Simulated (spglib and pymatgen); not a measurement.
**PrZnSn structure problem**

Space group P6₃/mmc (No. 194); a = b = 4.541 Å, c = 16.985 Å, α = β = 90.00°, γ = 120.00°

```tsv
atom	site	symmetry	x	y	z
Pr	2b	-6m2	0.0000	0.0000	0.2500
Pr	2a	-3m.	0.0000	0.0000	0.0000
Zn	4f	3m.	0.3333	0.6667	0.1562
Sn	4f	3m.	0.6667	0.3333	0.1167
```

Task: Compute the powder pattern for neutron radiation (λ = 1.5401 Å).

Result: Simulated powder pattern, neutron, λ = 1.5401 Å (kinematic, ideal powder, no thermal factors, coherent scattering alone; the 30 strongest lines at most, above 1 %, up to 2θ = 90°):

```json
[
 {"2θ (°)": "10.40", "d (Å)": "8.493", "I/Imax (%)": "3.5", "hkl": "(0002)"},
 {"2θ (°)": "20.90", "d (Å)": "4.246", "I/Imax (%)": "12", "hkl": "(0004)"},
 {"2θ (°)": "27.59", "d (Å)": "3.230", "I/Imax (%)": "16", "hkl": "(1 0 -1 3)"},
 {"2θ (°)": "30.96", "d (Å)": "2.885", "I/Imax (%)": "100", "hkl": "(1 0 -1 4)"},
 {"2θ (°)": "34.86", "d (Å)": "2.571", "I/Imax (%)": "3.9", "hkl": "(1 0 -1 5)"},
 {"2θ (°)": "39.17", "d (Å)": "2.297", "I/Imax (%)": "1.9", "hkl": "(1 0 -1 6)"},
 {"2θ (°)": "39.65", "d (Å)": "2.270", "I/Imax (%)": "93", "hkl": "(1 1 -2 0)"},
 {"2θ (°)": "42.53", "d (Å)": "2.123", "I/Imax (%)": "11", "hkl": "(0008)"},
 {"2θ (°)": "43.79", "d (Å)": "2.065", "I/Imax (%)": "34", "hkl": "(1 0 -1 7)"},
 {"2θ (°)": "45.24", "d (Å)": "2.002", "I/Imax (%)": "17", "hkl": "(1 1 -2 4)"},
 {"2θ (°)": "48.99", "d (Å)": "1.857", "I/Imax (%)": "5.5", "hkl": "(2 0 -2 3)"},
 {"2θ (°)": "51.14", "d (Å)": "1.784", "I/Imax (%)": "41", "hkl": "(2 0 -2 4)"},
 {"2θ (°)": "51.54", "d (Å)": "1.771", "I/Imax (%)": "4.8", "hkl": "(1 1 -2 6)"},
 {"2θ (°)": "59.55", "d (Å)": "1.551", "I/Imax (%)": "36", "hkl": "(1 1 -2 8)"},
 {"2θ (°)": "60.54", "d (Å)": "1.528", "I/Imax (%)": "20", "hkl": "(2 0 -2 7)"},
 {"2θ (°)": "64.78", "d (Å)": "1.438", "I/Imax (%)": "7.1", "hkl": "(2 1 -3 3)"},
 {"2θ (°)": "64.79", "d (Å)": "1.437", "I/Imax (%)": "31", "hkl": "(1 0 -1 11)"},
 {"2θ (°)": "66.59", "d (Å)": "1.403", "I/Imax (%)": "55", "hkl": "(2 1 -3 4)"},
 {"2θ (°)": "68.88", "d (Å)": "1.362", "I/Imax (%)": "2.5", "hkl": "(2 1 -3 5)"},
 {"2θ (°)": "70.65", "d (Å)": "1.332", "I/Imax (%)": "7.0", "hkl": "(1 0 -1 12)"},
 {"2θ (°)": "71.95", "d (Å)": "1.311", "I/Imax (%)": "36", "hkl": "(3 0 -3 0)"},
 {"2θ (°)": "74.83", "d (Å)": "1.267", "I/Imax (%)": "30", "hkl": "(2 1 -3 7)"},
 {"2θ (°)": "75.88", "d (Å)": "1.252", "I/Imax (%)": "7.6", "hkl": "(3 0 -3 4)"},
 {"2θ (°)": "78.71", "d (Å)": "1.214", "I/Imax (%)": "24", "hkl": "(2 0 -2 11)"},
 {"2θ (°)": "79.75", "d (Å)": "1.201", "I/Imax (%)": "3.0", "hkl": "(1 1 -2 12)"},
 {"2θ (°)": "80.69", "d (Å)": "1.189", "I/Imax (%)": "2.6", "hkl": "(3 0 -3 6)"},
 {"2θ (°)": "84.19", "d (Å)": "1.149", "I/Imax (%)": "5.7", "hkl": "(2 0 -2 12)"},
 {"2θ (°)": "85.43", "d (Å)": "1.135", "I/Imax (%)": "30", "hkl": "(2 2 -4 0)"},
 {"2θ (°)": "87.32", "d (Å)": "1.115", "I/Imax (%)": "23", "hkl": "(3 0 -3 8)"},
 {"2θ (°)": "89.20", "d (Å)": "1.097", "I/Imax (%)": "6.4", "hkl": "(2 2 -4 4)"}
]
```

Structure: Materials Project mp-22293, relaxed with DFT. Analysis: spglib and pymatgen, 0.01 Å.
